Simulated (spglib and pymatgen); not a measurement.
**Cs2EuCl5: one structure**

```cif
data_Cl20Cs8Eu4
_chemical_formula_sum 'Cs8 Eu4 Cl20'
_space_group_name_H-M_alt 'Pnma'
_space_group_IT_number 62
_space_group_name_Hall '-P 2ac 2n'
_cell_length_a 9.57876
_cell_length_b 7.66674
_cell_length_c 15.41539
_cell_angle_alpha 90.000
_cell_angle_beta 90.000
_cell_angle_gamma 90.000
loop_
_atom_site_label
_atom_site_type_symbol
_atom_site_symmetry_multiplicity
_atom_site_Wyckoff_symbol
_atom_site_fract_x
_atom_site_fract_y
_atom_site_fract_z
_atom_site_occupancy
Cs1 Cs 4 c 0.16472 0.25000 0.57839 1
Cs2 Cs 4 c 0.47103 0.25000 0.29012 1
Eu1 Eu 4 c 0.18227 0.25000 0.93325 1
Cl1 Cl 4 c 0.02698 0.25000 0.79112 1
Cl2 Cl 8 d 0.15907 0.01110 0.37737 1
Cl3 Cl 4 c 0.29517 0.25000 0.09275 1
Cl4 Cl 4 a 0.00000 0.00000 0.00000 1
```

### Question
Treat the ions as point charges Cs +1, Eu +3, Cl -1: what are the Madelung potentials and the lattice sum per formula unit?

### Answer
Ewald energy -61.13 eV per Cs2EuCl5 (-5898 kJ/mol). Potentials: Cs (4c at 0.165, 0.250, 0.578) -7.41 V, Cs (4c at 0.471, 0.250, 0.290) -7.86 V, Eu (4c) -21.19 V, Cl (4c at 0.027, 0.250, 0.791) 8.19 V, Cl (8d) 7.95 V, Cl (4c at 0.295, 0.250, 0.093) 8.29 V, Cl (4a) 11.05 V (zero of potential: the cell average). This is the point-charge term alone, without repulsion, polarisation or covalency.

The structure is the DFT-relaxed one (GGA, GGA+U or r2SCAN) of Materials Project entry mp-1214346. (spglib and pymatgen; tolerance 0.01 Å.)
